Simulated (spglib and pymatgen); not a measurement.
Space group Pba2 (No. 32); a = 5.9314 Å, b = 11.8041 Å, c = 8.3040 Å, α = β = γ = 90.00°

```
atom  site  symmetry       x       y       z
----  ----  --------  ------  ------  ------
Hf      4c         1  0.2431  0.1207  0.7468
Hf      4c         1  0.2437  0.1212  0.2454
Pb      4c         1  0.2018  0.3655  0.0083
Pb      4c         1  0.2021  0.3606  0.5079
O       2a       ..2  0.0000  0.0000  0.2285
O       4c         1  0.2762  0.1451  0.9926
O       4c         1  0.2829  0.1213  0.4921
O       4c         1  0.0380  0.2626  0.2491
O       2b       ..2  0.0000  0.5000  0.2135
O       4c         1  0.0284  0.2588  0.7256
O       2b       ..2  0.0000  0.5000  0.7521
O       2a       ..2  0.0000  0.0000  0.7503
```

Q: List all atoms of the conventional cell.

A: 40 atoms, in fractional coordinates:

```csv
atom,x,y,z
Hf,0.2431,0.1207,0.7468
Hf,0.2569,0.6207,0.7468
Hf,0.7431,0.3793,0.7468
Hf,0.7569,0.8793,0.7468
Hf,0.2437,0.1212,0.2454
Hf,0.2563,0.6212,0.2454
Hf,0.7437,0.3788,0.2454
Hf,0.7563,0.8788,0.2454
Pb,0.2018,0.3655,0.0083
Pb,0.2982,0.8655,0.0083
Pb,0.7018,0.1345,0.0083
Pb,0.7982,0.6345,0.0083
Pb,0.2021,0.3606,0.5079
Pb,0.2979,0.8606,0.5079
Pb,0.7021,0.1394,0.5079
Pb,0.7979,0.6394,0.5079
O,0.0000,0.0000,0.2285
O,0.5000,0.5000,0.2285
O,0.2238,0.6451,0.9926
O,0.2762,0.1451,0.9926
O,0.7238,0.8549,0.9926
O,0.7762,0.3549,0.9926
O,0.2171,0.6213,0.4921
O,0.2829,0.1213,0.4921
O,0.7171,0.8787,0.4921
O,0.7829,0.3787,0.4921
O,0.0380,0.2626,0.2491
O,0.4620,0.7626,0.2491
O,0.5380,0.2374,0.2491
O,0.9620,0.7374,0.2491
O,0.0000,0.5000,0.2135
O,0.5000,0.0000,0.2135
O,0.0284,0.2588,0.7256
O,0.4716,0.7588,0.7256
O,0.5284,0.2412,0.7256
O,0.9716,0.7412,0.7256
O,0.0000,0.5000,0.7521
O,0.5000,0.0000,0.7521
O,0.0000,0.0000,0.7503
O,0.5000,0.5000,0.7503
```

The structure is the DFT-relaxed one (GGA, GGA+U or r2SCAN) of Materials Project entry mp-669414. By spglib and pymatgen, symprec 0.01 Å.
